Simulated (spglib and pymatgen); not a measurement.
**Pb in Im-3m**

```cif
data_Pb2
_chemical_formula_sum 'Pb2'
_space_group_name_H-M_alt 'Im-3m'
_space_group_IT_number 229
_space_group_name_Hall '-I 4 2 3'
_cell_length_a 3.95932
_cell_length_b 3.95932
_cell_length_c 3.95932
_cell_angle_alpha 90.000
_cell_angle_beta 90.000
_cell_angle_gamma 90.000
loop_
_atom_site_label
_atom_site_type_symbol
_atom_site_symmetry_multiplicity
_atom_site_Wyckoff_symbol
_atom_site_fract_x
_atom_site_fract_y
_atom_site_fract_z
_atom_site_occupancy
Pb1 Pb 2 a 0.00000 0.00000 0.00000 1
```

How many optical modes are there at Γ, of which symmetry, and which show in IR and Raman spectra?

Point group m-3m, 1 atom in the primitive cell, 3 modes. Γ = T1u. Acoustic: T1u. IR active: none. Raman active: none. Silent: none. (Labels as in phonopy's character tables, standard setting.)

Structure: Materials Project mp-22692, relaxed with DFT. Worked out with spglib and pymatgen to 0.01 Å.
